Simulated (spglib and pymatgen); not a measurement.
**AlCu$_{3}$ in P6₃/mmc**

Space group P6₃/mmc (No. 194); a = 5.1379 Å, b = 5.1379 Å, c = 4.2061 Å, α = 90.00°, β = 90.00°, γ = 120.00°

```csv
atom,site,symmetry,x,y,z
Al,2d,-6m2,0.6667,0.3333,0.2500
Cu,6h,mm2,0.1655,0.3311,0.2500
```

In the conventional cell, repeated periodically, the Al atom at (0.6667, 0.3333, 0.2500) of the first cell is removed; no atom relaxes.

### Question
Which space group has the crystal after this change?

### Answer
Hexagonal, point group -6m2 (order 12, from 24), Pearson symbol hP7. Geometry alone; nothing is said of energy. Sites in one of the equivalent settings:

Space group P-6m2 (No. 187); a = b = 5.1379 Å, c = 4.2061 Å, α = β = 90.00°, γ = 120.00°

```tsv
atom	site	symmetry	x	y	z
Al	1d	-6m2	0.3333	0.6667	0.5000
Cu	3k	mm2	0.3311	0.1655	0.5000
Cu	3j	mm2	0.1655	0.3311	0.0000
```

Coordinates from mp-1183216 of the Materials Project (computed, not measured). By spglib and pymatgen, symprec 0.01 Å.
